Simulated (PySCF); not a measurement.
Gas-phase reaction: CH₂CHF + CH₄ + 2 HF → 3 CH₃F

Method: PySCF energies (xtb for GFN2) plus ideal-gas RRHO corrections (1 bar). † marks an energy on the PBE0/def2-TZVP geometry and frequencies; other levels use their own. CCSD(T) freezes the core. 6-31G* has spherical d functions here. All species are closed-shell singlets. B3LYP is the form with VWN-RPA correlation. CCSD(T) isn't extrapolated to the basis-set limit; its ΔH°(298 K) is 29.2 kJ in def2-SVP and 50.7 kJ in def2-TZVPP. The harmonic model lacks anharmonicity and excited electronic states, which grow with temperature; levels with a mode under 35 cm⁻¹ are left out.

ΔH° and ΔS° at 298 K: B3LYP/6-31G* -45 kJ, -118 J/K; CCSD(T)/def2-SVP† 29 kJ, -118 J/K; GFN2-xTB -136 kJ, -119 J/K; PBE/def2-SVP -5 kJ, -119 J/K.

Problem. With the heat capacities included, give log10 K (1 bar) at 500, 1000, 1400, 1800, 2000 K from B3LYP/6-31G*, CCSD(T)/def2-SVP†, GFN2-xTB, PBE/def2-SVP.

Solution. 
| T (K) | B3LYP/6-31G* | CCSD(T)/def2-SVP† | GFN2-xTB | PBE/def2-SVP |
|---|---|---|---|---|
| 500 | -1.7 | -9.4 | 7.8 | -5.9 |
| 1000 | -4.5 | -8.3 | 0.4 | -6.6 |
| 1400 | -5.3 | -8.0 | -1.8 | -6.8 |
| 1800 | -5.8 | -7.9 | -3.0 | -6.9 |
| 2000 | -5.9 | -7.8 | -3.4 | -6.9 |
